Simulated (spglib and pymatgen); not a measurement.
TbReB4: a form to analyse

```
TbReB4
1.0
    5.97871     0.00000     0.00000
    0.00000    11.55830     0.00000
    0.00000     0.00000     3.61882
Tb Re B
4 4 16
Direct
  0.12627   0.84966   0.50000
  0.87373   0.15034   0.50000
  0.62627   0.65034   0.50000
  0.37373   0.34966   0.50000
  0.13256   0.58699   0.50000
  0.86744   0.41301   0.50000
  0.63256   0.91301   0.50000
  0.36744   0.08699   0.50000
  0.28666   0.68446   0.00000
  0.71334   0.31554   0.00000
  0.78666   0.81554   0.00000
  0.21334   0.18446   0.00000
  0.36261   0.53147   0.00000
  0.63739   0.46853   0.00000
  0.86261   0.96853   0.00000
  0.13739   0.03147   0.00000
  0.38635   0.95287   0.00000
  0.61365   0.04713   0.00000
  0.88635   0.54713   0.00000
  0.11365   0.45287   0.00000
  0.47693   0.80836   0.00000
  0.52307   0.19164   0.00000
  0.97693   0.69164   0.00000
  0.02307   0.30836   0.00000
```

### Question
Compute the reciprocal basis b1, b2, b3 (a_i·b_j = 2π δ_ij).

### Answer
rows in 1/Å:
```
1.0509  0.0000  0.0000
0.0000  0.5436  0.0000
0.0000  0.0000  1.7363
```

Zone volume 0.9919 Å⁻³.

### Question
How many irreducible k-points remain of a Γ-centred 8×4×12 mesh, with time reversal?

### Answer
105 of 384.

Structure: Materials Project mp-1192121, relaxed with DFT. Worked out with spglib and pymatgen to 0.01 Å.
